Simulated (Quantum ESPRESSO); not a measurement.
# Cost against accuracy: K_POINTS for LaF3 (Pmmn, 8 atoms in the cell)

Cell: a = 4.1987 Å, b = 5.3325 Å, c = 4.6639 Å, α = 90.00°, β = 90.00°, γ = 90.00°.

Computed with PBEsol, GBRV 1.5 ultrasoft (PBESOL) pseudopotentials (plane waves; Quantum ESPRESSO 7.5).

Base settings: ecutwfc = 40 Ry; ecutrho = 200 Ry; occupations = fixed; potentials = {La: la_pbesol_v1.uspp.F.UPF, F: f_pbesol_v1.4.uspp.F.UPF}; K_POINTS = automatic 5 4 5 0 0 0; nbnd = 38; conv_thr = 1e-10 Ry; mixing_beta = 0.4.

Misses are taken against the tightest run, automatic 9 7 8 0 0 0, which need not be fully converged itself. The energy is the free energy per atom.

The count of work is k-points × plane waves × bands × iterations; it is no time, and leaves out set-up, grids and terms that scale otherwise. Core times come from one kind of shared machine and are given to one figure; runs under 30 s give none.

The starting cell comes from a database of computed structures (which also holds hypothetical and non-ambient phases and stackings), without a prior relaxation at this level. In the base run, with a pressure of about -6 GPa the cell is away from its equilibrium volume at this level.

```
K_POINTS               energy less reference (meV/atom)  pressure less reference (GPa)  largest difference in the force on any atom (eV/Å)  count of work / reference  core time / reference (rough)
---------------------  --------------------------------  -----------------------------  --------------------------------------------------  -------------------------  -----------------------------
automatic 1 1 1 0 0 0                            -42.86                          -2.76                                               0.934                     0.0092                           0.10
automatic 2 1 2 0 0 0                            130.15                           2.79                                               0.661                      0.040                            0.1
automatic 2 2 2 0 0 0                              4.05                           0.10                                               0.020                      0.075                            0.1
automatic 3 2 2 0 0 0                              3.11                           0.08                                               0.025                      0.075                            0.1
automatic 3 3 3 0 0 0                              0.19                           0.01                                               0.002                      0.075                            0.1
automatic 4 3 3 0 0 0                              0.02                           0.01                                               0.001                       0.12                            0.2
automatic 5 4 4 0 0 0                              0.01                           0.00                                               0.000                       0.25                            0.3
automatic 5 4 5 0 0 0                              0.00                           0.00                                               0.000                       0.23                            0.3
automatic 6 5 6 0 0 0                             -0.01                           0.00                                               0.000                       0.45                            0.5
automatic 8 6 7 0 0 0                              0.00                           0.00                                               0.000                       0.75                            0.8
automatic 9 7 8 0 0 0                              0.00                           0.00                                               0.000                        1.0                              1
```

Coarsest setting among those run that, with all tighter ones, holds the energy within 20 meV/atom of the reference: automatic 2 2 2 0 0 0, off by 4.0 meV/atom; it needs 0.075 of the reference's count of work and about 0.1 of the reference's time.

Smallest miss in the energy for at most 0.05 times the reference's count of work: automatic 1 1 1 0 0 0, with a miss of 43 meV/atom at a count of 0.0092.

The step from automatic 2 1 2 0 0 0 to automatic 5 4 5 0 0 0: it takes the miss in the energy from 130 to 0.00 meV/atom, for 5.8 times the count of work and roughly 2 times the time.
